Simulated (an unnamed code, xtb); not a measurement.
One start relaxed at several levels (xtb for GFN2-xTB, else the unnamed code in def2-TZVP; the unnamed code runs unrestricted): [C4]+, start arrangement: butterfly.

```xyz
4

C     -0.8189    -0.0828    -0.0262
C      0.0406     1.0479    -0.5420
C      0.6178    -0.3434    -0.4224
C      0.1604    -0.6218     0.9906
```
Charge +1, spin multiplicity 2.

The start has about C2v symmetry, which a relaxation tends to keep; saddle points are then followed down their imaginary modes, and whether a run stops on one can hang on numerical noise. Bonds are judged by distance (1.2 times the sum of covalent radii, 1.32 for bridging hydrogen, 1.5 where pieces are held stiffly; atoms across a flat four-ring of two O, N, S or halogen bridges, and doubly bridged s-block atoms, are not joined).

The multiplicity alone is fixed; the levels may sit in different spatial states.

| level | first stationary point | lowering from it (kcal/mol) | final structure | point group | C–C bonds (Å) | lowest mode (cm⁻¹) | rough cost (core-s, shared machine) |
|---|---|---|---|---|---|---|---|
| GFN2-xTB | minimum | 0.0 | network as at the start; three-dimensional, 5 bonds (2 C with 2 neighbours, 2 C with 3 neighbours) | C2v | 1.392 to 1.669 | 366 | - |
| PBE-D3(BJ) | first-order saddle, 1210i cm⁻¹ | 10.5 | ? | ? | ? | ? | 100 |

**Question.** Estimate the withheld PBE-D3(BJ) entries.

**Answer.** 
- PBE-D3(BJ), final structure: network as at the start; planar, 5 bonds (2 C with 2 neighbours, 2 C with 3 neighbours)
- PBE-D3(BJ), point group: D2h
- PBE-D3(BJ), C–C bonds (Å): 1.443 to 1.691
- PBE-D3(BJ), lowest mode (cm⁻¹): 178

The multiplicity was held at 2; other spin states were not compared, and one may lie lower.
GFN2-xTB: Another start of this set ends 36.8 kcal/mol lower at this level (a linear chain C–C–C–C; D∞h).
GFN2-xTB: This xTB method has no spin polarisation; the multiplicity only sets the occupations.
PBE-D3(BJ): At the end point <S²> = 0.75.
PBE-D3(BJ): At the first point: <S²> is 1.17 against 0.75 for a pure state, so the energy is that of a mixture of spin states.
